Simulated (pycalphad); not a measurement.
Source of the numbers: pycalphad with the COST 507 light-alloy database (1999); pressure 1 atm. The data set is of 1999 and partly superseded. Phase fractions are per mole of atoms.

Task: Give the equilibrium state of Al-0.5393Li-13.82Cu (wt.%) at 207 °C.

Result: FCC_A1, fraction 0.801, with 0.12 Li, 0.07 Cu wt.%; ALCULI_TB, fraction 0.182, with 1.5 Li, 54.8 Cu wt.%; ALCULI_T1, fraction 0.017, with 5.6 Li, 51.1 Cu wt.%.

Task: Give the equilibrium state of Al-0.5393Li-13.82Cu (wt.%) at 427 °C.

Result: FCC_A1, fraction 0.826, with 0.29 Li, 2.0 Cu wt.%; ALCULI_TB, fraction 0.162, with 1.5 Li, 54.8 Cu wt.%; ALCU_THETA, fraction 0.012, with no Li, 53.3 Cu wt.%.

Database names, with the compositions (at.%) that they take in these runs: ALCU_THETA: Al 67 Cu 32; ALCULI_TB: Al 60 Cu 32 Li 8; ALCULI_T1: Al 50 Li 25 Cu 25. FCC_A1 is fcc. An entry "none" or "no" means that the model of the phase leaves that element out.
